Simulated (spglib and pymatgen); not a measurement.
An unreduced description of a crystal follows.

```cif
data_Sb4Sn2Zn2
_chemical_formula_sum 'Sb4 Sn2 Zn2'
_space_group_name_H-M_alt 'P 1'
_space_group_IT_number 1
_cell_length_a 11.82579
_cell_length_b 6.31236
_cell_length_c 8.92703
_cell_angle_alpha 135.000
_cell_angle_beta 40.985
_cell_angle_gamma 105.479
loop_
_space_group_symop_operation_xyz
  'x, y, z'
loop_
_atom_site_label
_atom_site_type_symbol
_atom_site_fract_x
_atom_site_fract_y
_atom_site_fract_z
_atom_site_occupancy
Sb1 Sb 0.93275 0.62299 0.58698 1
Sb2 Sb 0.93275 0.67463 0.08698 1
Sb3 Sb 0.43275 0.62299 0.81116 1
Sb4 Sb 0.43275 0.67463 0.36280 1
Sn1 Sn 0.18275 0.89881 0.46198 1
Sn2 Sn 0.68275 0.89881 0.71198 1
Zn1 Zn 0.68275 0.89881 0.21198 1
Zn2 Zn 0.18275 0.89881 0.96198 1
```

Task: What is the symmetry of this crystal? Give space group, standard cell and sites.

Result: Tetragonal, point group -42m, Pearson symbol tI16, chalcopyrite structure; the primitive cell holds 8 atoms. Sites, in one of the equivalent choices of origin:

Space group I-42d (No. 122); a = b = 6.3124 Å, c = 12.6861 Å, α = β = γ = 90.00°

| atom | site | symmetry | x | y | z |
|---|---|---|---|---|---|
| Zn | 4a | -4.. | 0.0000 | 0.0000 | 0.0000 |
| Sn | 4b | -4.. | 0.0000 | 0.0000 | 0.5000 |
| Sb | 8d | .2. | 0.2500 | 0.2758 | 0.3750 |

Structure: Materials Project mp-4756, relaxed with DFT. Worked out with spglib and pymatgen to 0.01 Å.
